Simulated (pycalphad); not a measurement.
Source of the numbers: pycalphad with the COST 507 light-alloy database (1999); pressure 1 atm. The database dates from 1999; later assessments differ in places, in temperatures and in the compounds included. Amounts are mole fractions of atoms.

Q: Give the equilibrium state of Al-1.46Zn-0.46Sn (at.%) at 350 K.

A: fcc, fraction 0.994, with 1.3 Zn, <0.01 Sn at.%; bct (Sn), fraction 0.005, with 0.25 Zn, 99.67 Sn at.%; hcp (Zn), fraction 0.002, with 99.93 Zn, <0.01 Sn at.%.

Q: Give the equilibrium state of Al-1.46Zn-0.46Sn (at.%) at 725 K.

A: fcc, fraction 0.995, with 1.4 Zn, 0.08 Sn at.%; liquid, fraction 0.005, with 4.9 Zn, 76.7 Sn at.%.
